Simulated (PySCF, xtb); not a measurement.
C2H4BF3, SMILES CBC(F)(F)F.

GFN2-xTB in xtb at its own geometry gives an orbital gap of 3.92 eV and a dipole moment of 3.83 D.

Geometry optimised at r2SCAN-D4/def2-SVP. The structure was generated by enumeration, and PubChem lists no compound with its InChIKey, so it may never have been made.

Q: What does HF/def2-TZVP in PySCF give? (The exact figures need the calculation; the answer reports its results.)

A: gap 15.31 eV (levels -13.58 and 1.72 eV), dipole 2.77 D.
